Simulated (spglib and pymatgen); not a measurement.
Space group Imma (No. 74); a = 5.2510 Å, b = 7.9361 Å, c = 9.1465 Å, α = β = γ = 90.00°

```csv
atom,site,symmetry,x,y,z
K,4e,mm2,0.0000,0.2500,0.0492
Hg,8h,m..,0.0000,0.0534,0.6629
```

In the conventional cell, repeated periodically, the K atom at (0.0000, 0.2500, 0.0492) of the first cell is removed; no atom relaxes.

Question: Give the symmetry of the changed crystal and its independent sites.

Answer: Orthorhombic, point group mm2 (order 4, from 8), Pearson symbol oP11. Geometry alone; nothing is said of energy. Sites in one of the equivalent settings:

Space group Pmm2 (No. 25); a = 5.2510 Å, b = 7.9361 Å, c = 9.1465 Å, α = β = γ = 90.00°

```tsv
atom	site	symmetry	x	y	z
K	1c	mm2	0.5000	0.0000	0.4508
K	1d	mm2	0.5000	0.5000	0.5492
Hg	2g	m..	0.0000	0.3034	0.3371
Hg	2g	m..	0.0000	0.1966	0.6629
Hg	2h	m..	0.5000	0.1966	0.8371
Hg	2h	m..	0.5000	0.3034	0.1629
K	1b	mm2	0.0000	0.5000	0.9508
```

Coordinates from mp-30717 of the Materials Project (computed, not measured). Worked out with spglib and pymatgen to 0.01 Å.
